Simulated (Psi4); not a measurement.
cyanogen (C2N2), singlet, at a GFN2-xTB geometry; SVWN/def2-SV(P) (Psi4).

The Psi4 input:
```
memory 2 GB

molecule {
0 1
N    -0.00000000   -0.00000000   -1.83510915
C    -0.00000000   -0.00000000   -0.68909940
C     0.00000000    0.00000000    0.68909940
N     0.00000000    0.00000000    1.83510915
}

set {
  basis def2-sv(p)
  basis_guess sto-3g
}

energy('svwn')
print_variables()
```

### Question
Predict the main parts of the log of this Psi4 run.

### Answer

```
  //>>>>>>>>>>>>>>>>>>>>>>>>>>>>>>>>>>>//
  //      Guess SCF, STO-3G Basis      //
  //<<<<<<<<<<<<<<<<<<<<<<<<<<<<<<<<<<<//

   => Loading Basis Set <=

    Name: STO-3G
    Role: ORBITAL
    Keyword: BASIS

         ---------------------------------------------------------
                           SCF Castup computation
         ---------------------------------------------------------
                                   SCF
               by Justin Turney, Rob Parrish, Andy Simmonett
                          and Daniel G. A. Smith
                              RKS Reference
         ---------------------------------------------------------

  ==> Geometry <==

    Molecular point group: d2h
    Full point group: D_inf_h

    Geometry (in Angstrom), charge = 0, multiplicity = 1:

       Center              X                  Y                   Z               Mass
    ------------   -----------------  -----------------  -----------------  -----------------
         N            0.000000000000     0.000000000000    -1.835109150000    14.003074004430
         C            0.000000000000     0.000000000000    -0.689099400000    12.000000000000
         C            0.000000000000     0.000000000000     0.689099400000    12.000000000000
         N            0.000000000000     0.000000000000     1.835109150000    14.003074004430

  Running in d2h symmetry.

  Rotational constants: A = ************  B =      0.15947  C =      0.15947 [cm^-1]
  Rotational constants: A = ************  B =   4780.76932  C =   4780.76932 [MHz]
  Nuclear repulsion =   77.284912305659105

  Charge       = 0
  Multiplicity = 1
  Electrons    = 26
  Nalpha       = 13
  Nbeta        = 13

  ==> Algorithm <==

  SCF Algorithm Type is DF.
  DIIS enabled.
  MOM disabled.
  Fractional occupation disabled.
  Guess Type is SAD.
  Energy threshold   = 1.00e-06
  Density threshold  = 1.00e-06
  Integral threshold = 1.00e-12

  ==> Primary Basis <==

  Basis Set: STO-3G
    Blend: STO-3G
    Number of shells: 12
    Number of basis functions: 20
    Number of Cartesian functions: 20
    Spherical Harmonics?: true
    Max angular momentum: 1

  ==> DFT Potential <==

   => LibXC <=

    Version 7.1.2
    S. Lehtola, C. Steigemann, M. J. T. Oliveira, and M. A. L. Marques,  SoftwareX 7, 1–5 (2018) (10.1016/j.softx.2017.11.002)

   => Composite Functional: SVWN <=

    Slater exchange
    Vosko, Wilk & Nusair (VWN5_RPA)
[...]
  @DF-RKS Final Energy:  -182.15900247285219
    Total Energy =                       -182.1590024728521939
[...]
   @DF-RKS iter   5:  -184.44885615310059   -2.95567e-05   5.15738e-05 DIIS
   @DF-RKS iter   6:  -184.44885691747305   -7.64372e-07   3.71374e-06 DIIS
   @DF-RKS iter   7:  -184.44885692085592   -3.38287e-09   1.53089e-07 DIIS
  Energy and wave function converged.

  ==> Post-Iterations <==

   Electrons on quadrature grid:
      Ntotal   =   26.0000013364 ; deviation = 1.336e-06

    Orbital Energies [Eh]
    ---------------------

    Doubly Occupied:

[...]
       1B2g   -0.366778

    Virtual:

[...]
      14B1u    3.647979

    Final Occupation by Irrep:
             Ag   B1g   B2g   B3g    Au   B1u   B2u   B3u
    DOCC [     5,    0,    1,    1,    0,    4,    1,    1 ]
    NA   [     5,    0,    1,    1,    0,    4,    1,    1 ]
    NB   [     5,    0,    1,    1,    0,    4,    1,    1 ]

  @DF-RKS Final Energy:  -184.44885692085592

   => Energetics <=

    Nuclear Repulsion Energy =             77.2849123056591054
    One-Electron Energy =                -402.0974754310872186
    Two-Electron Energy =                 163.7608243212215768
    DFT Exchange-Correlation Energy =     -23.3971181166493487
    Empirical Dispersion Energy =           0.0000000000000000
    VV10 Nonlocal Energy =                  0.0000000000000000
    Total Energy =                       -184.4488569208559170

Computation Completed

Properties will be evaluated at   0.000000,   0.000000,   0.000000 [a0]

Properties computed using the SCF density matrix

 Multipole Moments:

 ------------------------------------------------------------------------------------
     Multipole            Electronic (a.u.)      Nuclear  (a.u.)        Total (a.u.)
 ------------------------------------------------------------------------------------

 L = 1.  Multiply by 2.5417464519 to convert [e a0] to [Debye]
 Dipole X            :          0.0000000            0.0000000            0.0000000
 Dipole Y            :          0.0000000            0.0000000            0.0000000
 Dipole Z            :          0.0000000            0.0000000            0.0000000
 Magnitude           :                                                    0.0000000

 ------------------------------------------------------------------------------------

  Variable Map:
  ----------------------------------------------------------------------------
[...]
  Array Variable Map:
  ----------------------------------------------------------------------------
[...]
[...]
```
